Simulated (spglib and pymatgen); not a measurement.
LuVO4 in I4₁/a

```cif
data_Lu4O16V4
_chemical_formula_sum 'Lu4 V4 O16'
_space_group_name_H-M_alt 'I41/a :1'
_space_group_IT_number 88
_space_group_name_Hall 'I 4bw -1bw'
_cell_length_a 4.93847
_cell_length_b 4.93847
_cell_length_c 10.87839
_cell_angle_alpha 90.000
_cell_angle_beta 90.000
_cell_angle_gamma 90.000
loop_
_space_group_symop_operation_xyz
  'x, y, z'
  '-y, x+1/2, z+1/4'
  '-x+1/2, -y+1/2, z+1/2'
  'y+1/2, -x, z+3/4'
  '-x, -y+1/2, -z+1/4'
  'y, -x, -z'
  'x+1/2, y, -z+3/4'
  '-y+1/2, x+1/2, -z+1/2'
  'x+1/2, y+1/2, z+1/2'
  '-y+1/2, x, z+3/4'
  '-x, -y, z'
  'y, -x+1/2, z+1/4'
  '-x+1/2, -y, -z+3/4'
  'y+1/2, -x+1/2, -z+1/2'
  'x, y+1/2, -z+1/4'
  '-y, x, -z'
loop_
_atom_site_label
_atom_site_type_symbol
_atom_site_symmetry_multiplicity
_atom_site_Wyckoff_symbol
_atom_site_fract_x
_atom_site_fract_y
_atom_site_fract_z
_atom_site_occupancy
Lu1 Lu 4 b 0.00000 0.00000 0.50000 1
V1 V 4 a 0.00000 0.00000 0.00000 1
O1 O 16 f 0.25861 0.15318 0.08184 1
```

Question: Describe the stacking of atomic layers parallel to (001) and the surface mesh of an ideal cut.

Answer: Surface mesh 4.938 Å × 4.938 Å, angle 90.0°, area 24.39 Å². The stacking repeats (up to a lateral shift) every 5.439 Å. Layers (atoms within 0.1 Å grouped), per mesh:

| layer | height (Å) | atoms | formal charge | gap to next (Å) |
|---|---|---|---|---|
| 1 | 0.00 | O2 | -4 | 0.89 |
| 2 | 0.89 | Lu V | +8 | 0.89 |
| 3 | 1.78 | O2 | -4 | 0.94 |
| 4 | 2.72 | O2 | -4 | 0.89 |
| 5 | 3.61 | Lu V | +8 | 0.89 |
| 6 | 4.50 | O2 | -4 | 0.94 |

With formal charges Lu +3, V +5, O -2: the layers are charged, but a repeat unit that starts at layer 1 has no dipole, Tasker type II (non-polar for that cut).

Structure: Materials Project mp-19295, relaxed with DFT. Analysis: spglib and pymatgen, 0.01 Å.
